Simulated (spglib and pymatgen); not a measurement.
```yaml
crystal:
  lattice:
    - [0.00000, 3.44896, 3.44896]
    - [3.44896, 0.00000, 3.44896]
    - [3.44896, 3.44896, 0.00000]
  atoms:
    - { symbol: Ta, position: [0.25000, 0.25000, 0.25000] }
    - { symbol: Ta, position: [0.00000, 0.00000, 0.00000] }
    - { symbol: Cr, position: [0.62500, 0.62500, 0.12500] }
    - { symbol: Cr, position: [0.62500, 0.12500, 0.62500] }
    - { symbol: Cr, position: [0.62500, 0.62500, 0.62500] }
    - { symbol: Cr, position: [0.12500, 0.62500, 0.62500] }
```

Task: Give it as an XYZ file.

Result: 
```xyz
6
Lattice="0.0000 3.4490 3.4490 3.4490 0.0000 3.4490 3.4490 3.4490 0.0000" Properties=species:S:1:pos:R:3 pbc="T T T"
Ta     1.7245     1.7245     1.7245
Ta     0.0000     0.0000     0.0000
Cr     2.5867     2.5867     4.3112
Cr     2.5867     4.3112     2.5867
Cr     4.3112     4.3112     4.3112
Cr     4.3112     2.5867     2.5867
```

Structure: Materials Project mp-2385, relaxed with DFT. (spglib and pymatgen; tolerance 0.01 Å.)
